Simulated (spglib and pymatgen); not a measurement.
**Rb₂PrBr₅: one structure**

Space group Pnma (No. 62); a = 13.855 Å, b = 9.382 Å, c = 8.687 Å, α = β = γ = 90.00°

```json
[
 {"atom": "Rb", "site": "8d", "symmetry": "1", "x": "0.1724", "y": "0.0043", "z": "0.9458"},
 {"atom": "Pr", "site": "4c", "symmetry": ".m.", "x": "0.0052", "y": "0.2500", "z": "0.4241"},
 {"atom": "Br", "site": "4c", "symmetry": ".m.", "x": "0.1770", "y": "0.2500", "z": "0.6247"},
 {"atom": "Br", "site": "8d", "symmetry": "1", "x": "0.0755", "y": "0.5440", "z": "0.3353"},
 {"atom": "Br", "site": "4c", "symmetry": ".m.", "x": "0.0098", "y": "0.2500", "z": "0.0817"},
 {"atom": "Br", "site": "4c", "symmetry": ".m.", "x": "0.2980", "y": "0.2500", "z": "0.1607"}
]
```

Primitive lattice vectors (Å):
```
13.8545   0.0000   0.0000
 0.0000   9.3819   0.0000
 0.0000   0.0000   8.6867
```

Q: Compute the reciprocal basis b1, b2, b3 (a_i·b_j = 2π δ_ij).

A: rows in 1/Å:
```
0.4535  0.0000  0.0000
0.0000  0.6697  0.0000
0.0000  0.0000  0.7233
```

Zone volume 0.2197 Å⁻³.

Q: Reduce the Γ-centred 3×4×4 Monkhorst–Pack mesh by symmetry and time reversal: how many points are left?

A: 18 of 48.

Structure: Materials Project mp-1209488, relaxed with DFT. By spglib and pymatgen, symprec 0.01 Å.
